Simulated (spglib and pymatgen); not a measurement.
# Y(Ni2P)2: a form to analyse

An unreduced description of a crystal follows.

```yaml
crystal:
  lattice:
    - [-7.06561, 7.06561, -3.56431]
    - [7.06561, 0.00000, 3.56431]
    - [0.00000, 7.06561, -3.56431]
  atoms:
    - { symbol: Ni, position: [0.85956, 0.58960, 0.15068] }
    - { symbol: Ni, position: [0.85956, 0.33677, 0.89785] }
    - { symbol: Ni, position: [0.70358, 0.01161, 0.72867] }
    - { symbol: Ni, position: [0.52874, 0.33677, 0.72867] }
    - { symbol: Ni, position: [0.70358, 0.75878, 0.47584] }
    - { symbol: Ni, position: [0.03440, 0.58960, 0.47584] }
    - { symbol: Ni, position: [0.52874, 0.75878, 0.15068] }
    - { symbol: Ni, position: [0.03440, 0.01161, 0.89785] }
    - { symbol: P, position: [0.34051, 0.45366, 0.03379] }
    - { symbol: P, position: [0.28157, 0.45366, 0.59273] }
    - { symbol: P, position: [0.28157, 0.89472, 0.03379] }
    - { symbol: P, position: [0.22263, 0.89472, 0.59273] }
    - { symbol: Y, position: [0.28157, 0.17419, 0.31326] }
    - { symbol: Y, position: [0.78157, 0.17419, 0.31326] }
```

Problem. Determine the space group and list the independent atoms.

Solution. Tetragonal, point group 4/mmm, Pearson symbol tP14; the primitive cell holds 14 atoms. Sites, in one of the equivalent choices of origin:

Space group P4₂/mnm (No. 136); a = b = 7.066 Å, c = 3.564 Å, α = β = γ = 90.00°

| atom | site | symmetry | x | y | z |
|---|---|---|---|---|---|
| Y | 2b | m.mm | 0.0000 | 0.0000 | 0.5000 |
| Ni | 8i | m.. | 0.0846 | 0.6626 | 0.0000 |
| P | 4f | m.2m | 0.2205 | 0.2205 | 0.0000 |

Structure: Materials Project mp-1104054, relaxed with DFT. Worked out with spglib and pymatgen to 0.01 Å.
